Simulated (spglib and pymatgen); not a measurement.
VBr₃ structure problem

VBr3: hexagonal, a = 9.9427 Å, b = 9.9427 Å, c = 3.3635 Å, α = 90.00°, β = 90.00°, γ = 120.00°.

Question: Give the spacings of the planes (1 -2 1) and (3 -1 -2) and the angle between them.

Answer: d(1 -2 1) = 2.786 Å, d(3 -1 -2) = 1.494 Å, angle between normals 130.7°; both lie in the zone [111].

Question: Compute d for (2 -1 3) and (-2 0 3) and their interplanar angle.

Answer: d(2 -1 3) = 1.094 Å, d(-2 0 3) = 1.085 Å, angle between normals 26.4°; both lie in the zone [-3 -12 -2].

Question: Give the spacings of the planes (-1 2 2) and (1 0 -1) and the angle between them.

Answer: d(-1 2 2) = 1.593 Å, d(1 0 -1) = 3.133 Å, angle between normals 151.9°; both lie in the zone [-2 1 -2].

Coordinates from mp-865473 of the Materials Project (computed, not measured). By spglib and pymatgen, symprec 0.01 Å.
